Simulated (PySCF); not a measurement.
Gas-phase reaction: 6 ethylsilane + C4H6 (butadiene) ⇌ 4 Si(CH3)4 + Si2H6

Computed with PySCF and rigid-rotor harmonic-oscillator thermochemistry at 1 bar. † marks an energy on the PBE0/def2-TZVP geometry and frequencies. All species are closed-shell singlets.

HF/def2-TZVP† gives ΔH°(298 K) = -546 kJ.

Q: What do ωB97M-V/def2-TZVP†, ωB97X-V/def2-TZVP†, PBE/def2-TZVP† give?

A: ωB97M-V/def2-TZVP†: -692 kJ; ωB97X-V/def2-TZVP†: -680 kJ; PBE/def2-TZVP†: -653 kJ. For scale, ΔH°(298 K) is -546 kJ at this level, -692 kJ at ωB97M-V/def2-TZVP†, and runs from -725 to -539 kJ over the 17 levels computed.
